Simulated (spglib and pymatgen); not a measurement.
## K$_{2}$RbTmV$_{2}$O$_{8}$: one structure

A powder of K₂RbTmV₂O₈ is trigonal.

Simulated powder pattern, Mo Kα, λ = 0.71073 Å (kinematic, ideal powder, no thermal factors, no anomalous dispersion; the 18 strongest lines at most, above 1 %, up to 2θ = 45°):

```
2θ (°)  I/Imax (%)
------  ----------
5.21            20
7.88            38
9.45            25
13.09          100
13.67           86
17.23          9.3
18.97           51
20.95          9.2
23.46           41
23.79           18
25.12           28
27.54           18
30.60           19
31.92           13
36.48           11
36.70          9.1
38.29          9.1
42.65          9.6
```

**Question.** Index the lines and give the lattice centring and cell parameters.

**Answer.** Centring P, a = 5.9725 Å, b = 5.9725 Å, c = 7.8118 Å, α = 90.00°, β = 90.00°, γ = 120.00°. Lines: 5.21° (0001), 7.88° (1 0 -1 0), 9.45° (1 0 -1 1)+(0 1 -1 1), 13.09° (0 1 -1 2)+(1 0 -1 2), 13.67° (1 1 -2 0), 17.23° (1 1 -2 2), 18.97° (2 0 -2 2)+(0 2 -2 2), 20.95° (2 1 -3 0), 23.46° (1 2 -3 2)+(2 1 -3 2), 23.79° (3 0 -3 0), 25.12° (1 1 -2 4), 27.54° (2 2 -4 0), 30.60° (3 1 -4 2)+(1 3 -4 2), 31.92° (3 0 -3 4)+(0 3 -3 4), 36.48° (2 3 -5 2)+(3 2 -5 2), 36.70° (4 1 -5 0), 38.29° (1 2 -3 6)+(2 1 -3 6), 42.65° (1 4 -5 4)+(4 1 -5 4). The structure behind the pattern has space group P-3m1 (No. 164); the lines alone need not fix it.

Structure: Materials Project mp-1211717, relaxed with DFT. By spglib and pymatgen, symprec 0.01 Å.
